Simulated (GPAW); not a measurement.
Band structure of YIn3 (P1, 4 atoms in the cell).

```yaml
crystal:
  lattice:
    - [4.62564, 0.00000, 0.00000]
    - [0.00000, 4.62564, 0.00000]
    - [0.00000, 0.00000, 4.62564]
  atoms:
    - { symbol: Y, position: [0.99425, 0.99579, 0.00344] }
    - { symbol: In, position: [0.99968, 0.49795, 0.49194] }
    - { symbol: In, position: [0.50436, 0.00722, 0.51319] }
    - { symbol: In, position: [0.50171, 0.49904, 0.99144] }
```

Computed with PBEsol, GPAW PAW datasets PBEsol (made by gpaw-setup) (plane waves; GPAW 25.7.0).

Settings: mode = pw; ecut = 600 eV; xc = PBEsol; kpts = 4 4 4; mesh shift (steps) = 0 0 0; occupations.name = fermi-dirac; occupations.width = 0.1 eV; nbands = -12; convergence.density = 1e-05 e/electron; symmetry.symmorphic = false; symmetry.tolerance = 0.0005; maxiter = 120; bandpath_npoints = 40.

The starting cell comes from a database of computed structures (which also holds hypothetical and non-ambient phases and stackings), without a prior relaxation at this level. Its atoms were displaced at random from the sites of space group no. 221.

Levels in eV from the Fermi level, bands 22 to 29:
| point | 22 | 23 | 24 | 25 | 26 | 27 | 28 | 29 |
|---|---|---|---|---|---|---|---|---|
| Γ | -2.91 | -1.65 | -1.64 | -1.62 | 1.92 | 1.93 | 1.94 | 2.62 |
| X | -1.60 | -1.50 | -1.44 | -1.09 | 1.31 | 1.35 | 1.55 | 2.01 |
| M | -5.52 | -3.78 | -0.45 | -0.45 | 1.13 | 1.84 | 2.20 | 2.37 |
| R | -4.98 | -3.72 | -2.46 | -2.45 | -2.44 | 1.75 | 2.81 | 2.82 |

Bands cross the Fermi level along this path, so the cell is metallic at this level.
